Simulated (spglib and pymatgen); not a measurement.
# CoRe2H8O12 structure problem

Space group P-1 (No. 2); a = 6.705 Å, b = 7.008 Å, c = 7.465 Å, α = 64.62°, β = 69.06°, γ = 71.25°

| atom | site | symmetry | x | y | z |
|---|---|---|---|---|---|
| Co | 1d | -1 | 0.5000 | 0.0000 | 0.0000 |
| Re | 2i | 1 | 0.0844 | 0.3235 | 0.2911 |
| H | 2i | 1 | 0.3899 | 0.6980 | 0.3580 |
| H | 2i | 1 | 0.6825 | 0.0124 | 0.2756 |
| H | 2i | 1 | 0.6234 | 0.5943 | 0.2496 |
| H | 2i | 1 | 0.7459 | 0.1997 | 0.0573 |
| O | 2i | 1 | 0.2080 | 0.1149 | 0.1905 |
| O | 2i | 1 | 0.1320 | 0.5696 | 0.0988 |
| O | 2i | 1 | 0.1975 | 0.2713 | 0.4893 |
| O | 2i | 1 | 0.1992 | 0.6692 | 0.6128 |
| O | 2i | 1 | 0.6782 | 0.0719 | 0.1324 |
| O | 2i | 1 | 0.4896 | 0.7002 | 0.2228 |

Question: List the spots of the zero-order Laue zone for the beam along [011].

Answer: one of each Friedel pair, out to 0.72 1/Å (kinematic intensities, thin crystal, no double diffraction; above 0.5 % of the strongest):

| hkl | g (1/Å) | d (Å) | I (%) |
|---|---|---|---|
| 100 | 0.163 | 6.137 | 20 |
| 0 1 -1 | 0.259 | 3.862 | 100 |
| 1 -1 1 | 0.302 | 3.310 | 22 |
| 1 1 -1 | 0.310 | 3.228 | 22 |
| 200 | 0.326 | 3.068 | 2.5 |
| 300 | 0.489 | 2.046 | 15 |
| 0 2 -2 | 0.518 | 1.931 | 59 |
| 1 -2 2 | 0.539 | 1.857 | 6.4 |
| 3 -1 1 | 0.547 | 1.829 | 1.8 |
| 1 2 -2 | 0.547 | 1.827 | 2.3 |
| 3 1 -1 | 0.560 | 1.787 | 3.5 |
| 2 -2 2 | 0.604 | 1.655 | 11 |
| 2 2 -2 | 0.620 | 1.614 | 5.5 |
| 4 -1 1 | 0.695 | 1.440 | 1.7 |
| 4 1 -1 | 0.708 | 1.412 | 3.4 |
| 3 2 -2 | 0.722 | 1.385 | 11 |

The structure is the DFT-relaxed one (GGA, GGA+U or r2SCAN) of Materials Project entry mp-753358. (spglib and pymatgen; tolerance 0.01 Å.)
